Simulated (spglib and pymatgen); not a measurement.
Space group I4/mmm (No. 139); a = 3.2409 Å, b = 3.2409 Å, c = 12.0618 Å, α = 90.00°, β = 90.00°, γ = 90.00°

| atom | site | symmetry | x | y | z |
|---|---|---|---|---|---|
| Hf | 4e | 4mm | 0.0000 | 0.0000 | 0.3586 |
| H | 4d | -4m2 | 0.0000 | 0.5000 | 0.2500 |
| Pd | 2a | 4/mmm | 0.0000 | 0.0000 | 0.0000 |

List the spots of the zero-order Laue zone for the beam along [011].

one of each Friedel pair, out to 0.96 1/Å (kinematic intensities, thin crystal, no double diffraction; above 0.5 % of the strongest):

| hkl | g (1/Å) | d (Å) | I (%) |
|---|---|---|---|
| 0 1 -1 | 0.320 | 3.130 | 9.0 |
| 200 | 0.617 | 1.620 | 100 |
| 0 2 -2 | 0.639 | 1.565 | 1.1 |
| 2 1 -1 | 0.695 | 1.439 | 2.1 |
| 2 -1 1 | 0.695 | 1.439 | 2.1 |
| 2 2 -2 | 0.888 | 1.126 | 0.5 |
| 2 -2 2 | 0.888 | 1.126 | 0.5 |
| 0 3 -3 | 0.959 | 1.043 | 32 |

Structure: Materials Project mp-1069811, relaxed with DFT. (spglib and pymatgen; tolerance 0.01 Å.)
